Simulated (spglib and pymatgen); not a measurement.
This cell was written in a non-standard basis with a shifted origin.

```
Hf6Ga16Ni7
1.0
    7.83513    -9.43064    -8.20408
    2.86568    -7.88649    -1.46133
   -0.41309    -7.62212    -9.31780
Ga Hf Ni
16 6 7
Cartesian
  6.34264 -11.86863  -9.08108
  3.84980  -9.23981  -3.33541
  2.37980  -7.28980  -4.86539
  4.36157 -12.88074  -7.50387
  5.97491 -15.89475 -12.89545
  3.75097 -11.06333  -5.56461
  2.28097  -9.11332  -7.09458
  2.36954 -10.23823  -9.57718
  7.63949 -19.62863 -14.30158
  7.26165 -13.51661  -7.11229
  2.64871  -5.08720  -3.28021
  7.73832 -17.80511 -12.07239
  6.24381 -13.69215 -11.31027
  6.25407 -10.74372  -6.59849
  7.12772 -15.98770 -10.13312
  4.22765 -15.35183 -10.52470
  7.75952 -16.62555 -14.90086
  3.59093 -12.66699 -10.16864
  5.03268  -8.31496  -6.00703
  9.79013 -16.78927 -10.03519
  8.69922 -13.78705  -9.47889
  9.53429 -21.50981 -15.80589
  4.31181 -10.49098  -8.08783
  4.10526 -14.30204 -12.74673
  9.66221 -19.14954 -12.92054
  5.53810 -18.24528 -13.47740
  5.74465 -14.43422  -8.81850
  8.02283 -19.01736 -16.84877
  8.22937 -15.20630 -12.18987
```

### Question
Determine the space group and list the independent atoms.

### Answer
Cubic, point group m-3m, Pearson symbol cF116; the primitive cell holds 29 atoms. Sites, in one of the equivalent choices of origin:

Space group Fm-3m (No. 225); a = 12.0453 Å, b = 12.0453 Å, c = 12.0453 Å, α = 90.00°, β = 90.00°, γ = 90.00°

```tsv
atom	site	symmetry	x	y	z
Hf	24e	4m.m	0.0000	0.0000	0.3097
Ga	32f	.3m	0.1196	0.1196	0.1196
Ga	32f	.3m	0.3379	0.3379	0.3379
Ni	4a	m-3m	0.0000	0.0000	0.0000
Ni	24d	m.mm	0.0000	0.2500	0.2500
```

The structure is the DFT-relaxed one (GGA, GGA+U or r2SCAN) of Materials Project entry mp-1193078. Analysis: spglib and pymatgen, 0.01 Å.
